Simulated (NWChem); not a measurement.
# CH₄N₂O₂Si; SMILES N[Si@@]1(O)N=CO1

```xyz
10

N     -1.2671     1.3957     0.2128
Si     0.0305     0.3290     0.1369
O      1.3914     1.2422     0.0548
N     -0.1088    -1.1511     1.1019
C     -0.0536    -1.7378    -0.0387
O      0.0861    -0.9246    -1.1155
H     -1.2209     2.3470    -0.1278
H     -2.1751     1.1268     0.5669
H      2.1774     0.8079    -0.2901
H     -0.1090    -2.8203    -0.2389
```
Atoms are numbered in this order, from 1.

All runs: NWChem. Pople sets run with spherical d functions. Coordinates come from a PBE0/def2-SVP optimisation. Atomic charges in e: unrestrained fits to the electrostatic potential beside Mulliken populations; buried atoms are poorly determined by the fit.

For level Hartree-Fock/6-31G*:

| Item | Result |
|---|---|
| ESP N1 | -1.21 |
| Mulliken N1 | -1.06 |
| ESP Si2 | 1.66 |
| Mulliken Si2 | 1.44 |
| ESP O3 | -0.83 |
| Mulliken O3 | -0.87 |
| Mulliken N4 | -0.67 |
| Mulliken C5 | 0.42 |

Problem. Estimate the same quantities for level B3LYP/def2-SVP.

Solution. The ESP N1 comes out as -1.01, the Mulliken N1 is -0.33 and the ESP Si2 is 1.42. The Mulliken Si2 comes out as 0.74, the ESP O3 comes out as -0.73 and the Mulliken O3 is -0.36. The Mulliken N4 is -0.36 and the Mulliken C5 is 0.25.
